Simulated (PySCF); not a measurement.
Gas-phase reaction: B3O3F3 + 3 F2O ⇌ 3 BF3 + 2 O3

Method: PySCF energies (xtb for GFN2) plus ideal-gas RRHO corrections (1 bar). The comparison is the NASA 1993 polynomial table, which mixes measured and estimated data. After a fit of one offset per element over all species, the range-separated, M06-2X, PBE0/def2-QZVP and CCSD(T)/def2-TZVPP enthalpies, where run, lie to one side of the table for B3O3F3 (-22 kJ/mol), O3 (+19 kJ/mol): a fault of the table's entry, another state or a shared error of the levels is possible; this was not checked at source. † marks an energy on the PBE0/def2-TZVP geometry and frequencies; other levels use their own. 6-31G* has spherical d functions here. All species are closed-shell singlets. The harmonic model lacks anharmonicity and excited electronic states, which grow with temperature; levels with a mode under 35 cm⁻¹ are left out. Strong static correlation: O3. The table's entry may be an old estimate for B3O3F3, F2O (not checked at source).

```csv
level,"ΔH°(298 K), kJ",minus table,"ΔG°(1200 K), kJ"
table,-831.8,-,-1005.5
GFN2-xTB,-322.8,509.0,-499.5
HF/6-31G*,-654.5,177.3,-838.9
M06-2X/def2-TZVP†,-714.5,117.3,-893.1
PBE0/def2-QZVP†,-745.0,86.8,-923.6
PBE0/def2-TZVP,-742.8,89.0,-921.4
ωB97M-V/def2-TZVP†,-706.3,125.5,-884.9
ωB97X-V/def2-TZVP†,-708.9,122.9,-887.6
```
